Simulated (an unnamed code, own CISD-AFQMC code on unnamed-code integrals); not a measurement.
CH3N, SMILES `C=N` (lower singlet) (charge 0, multiplicity 1). This singlet lies 3.00 eV below the relaxed triplet at the level composite: frozen-core CCSD(T) with HF/cc-pVQZ and the correlation energy extrapolated as X^-3 from cc-pVTZ and cc-pVQZ, plus CCSDT(Q) minus CCSD(T) in cc-pVDZ // B3LYP-D3(BJ)/def2-TZVP (unnamed code).

Z-matrix (Å, degrees):
```
C
N 1 1.2632
H 2 1.0217 1 111.31
H 1 1.0903 2 118.88 3 -179.97
H 1 1.0948 4 116.21 2 179.99
```
Charge 0, multiplicity 1.

Frozen-core correlation energies in cc-pVDZ at a geometry from B3LYP-D3(BJ)/def2-TZVP, on an HF energy of -94.03930 Ha (<S^2> = 0.00). Wave-function levels are from the unnamed code, the walk from an own CISD-AFQMC code on the unnamed code integrals (time step 0.005/Ha, trial state from CCSD amplitudes, largest double 0.14).

```tsv
level	correlation energy (mHa)
MP2	-300.9
CCSD	-324.3
CCSD(T)	-334.7
CCSDT(Q)	-336.0
```

Problem. What correlation energy does phaseless AFQMC give, and where does it lie among these levels?

Solution. -334.7 ± 0.3 mHa (one standard error). AFQMC minus each level: MP2 -33.8 mHa, CCSD -10.4 mHa, CCSD(T) -0.0 mHa, CCSDT(Q) +1.3 mHa.
